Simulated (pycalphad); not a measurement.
## Effect of W content in Al-W

All values are pycalphad results on the COST 507 light-alloy database (1999) (1 atm), not direct measurements. These are 1990s assessments: newer ones move some temperatures and phases. Phase fractions are per mole of atoms.

```tsv
alloy	liquidus (K)	first solid	solidus (K)	phases at 800 K
Al-5.704W (wt.%)	1303	AL4W	934	fcc 0.89, AL12W 0.11
Al-19.91W (wt.%)	…	AL4W	934	…
Al-34.04W (wt.%)	1559	AL4W	934	AL12W 0.92, fcc 0.08
Al-52.75W (wt.%)	1621	AL77W23	969	AL5W 0.71, AL12W 0.29
```

Problem. Fill in the missing entries.

Solution. 
- Al-19.91W (wt.%), liquidus (K): 1484
- Al-19.91W (wt.%), phases at 800 K: fcc 0.54, AL12W 0.46

Database names, with the compositions (at.%) that they take in these runs: AL4W: Al 80 W 20; AL5W: Al 83 W 17; AL12W: Al 92 W 8.
